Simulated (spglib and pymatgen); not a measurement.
## CrSBr structure problem

```yaml
crystal:
  lattice:
    - [3.54046, 0.00000, 0.00000]
    - [0.00000, 4.75547, 0.00000]
    - [0.00000, 0.00000, 8.39404]
  atoms:
    - { symbol: Cr, position: [0.50000, 0.00000, 0.87874] }
    - { symbol: Cr, position: [0.00000, 0.50000, 0.12126] }
    - { symbol: S, position: [0.50000, 0.50000, 0.92950] }
    - { symbol: S, position: [0.00000, 0.00000, 0.07050] }
    - { symbol: Br, position: [0.00000, 0.00000, 0.66596] }
    - { symbol: Br, position: [0.50000, 0.50000, 0.33404] }
```

Q: Compute the reciprocal basis b1, b2, b3 (a_i·b_j = 2π δ_ij).

A: rows in 1/Å:
```
1.7747  0.0000  0.0000
0.0000  1.3213  0.0000
0.0000  0.0000  0.7485
```

Zone volume 1.755 Å⁻³.

Q: How many irreducible k-points remain of a Γ-centred 6×5×3 mesh, with time reversal?

A: 24 of 90.

The structure is the DFT-relaxed one (GGA, GGA+U or r2SCAN) of Materials Project entry mp-22998. Worked out with spglib and pymatgen to 0.01 Å.
